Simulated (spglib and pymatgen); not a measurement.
## Ho(PRu)₂ in I4/mmm

Space group I4/mmm (No. 139); a = b = 4.0309 Å, c = 9.4731 Å, α = β = γ = 90.00°

```tsv
atom	site	symmetry	x	y	z
Ho	2a	4/mmm	0.0000	0.0000	0.0000
P	4e	4mm	0.0000	0.0000	0.3751
Ru	4d	-4m2	0.0000	0.5000	0.2500
```

Problem. Generate every atomic position in the conventional cell.

Solution. 10 atoms, in fractional coordinates:

| atom | x | y | z |
|---|---|---|---|
| Ho | 0.0000 | 0.0000 | 0.0000 |
| Ho | 0.5000 | 0.5000 | 0.5000 |
| P | 0.0000 | 0.0000 | 0.3751 |
| P | 0.0000 | 0.0000 | 0.6249 |
| P | 0.5000 | 0.5000 | 0.1249 |
| P | 0.5000 | 0.5000 | 0.8751 |
| Ru | 0.0000 | 0.5000 | 0.2500 |
| Ru | 0.0000 | 0.5000 | 0.7500 |
| Ru | 0.5000 | 0.0000 | 0.2500 |
| Ru | 0.5000 | 0.0000 | 0.7500 |

The structure is the DFT-relaxed one (GGA, GGA+U or r2SCAN) of Materials Project entry mp-567458. Worked out with spglib and pymatgen to 0.01 Å.
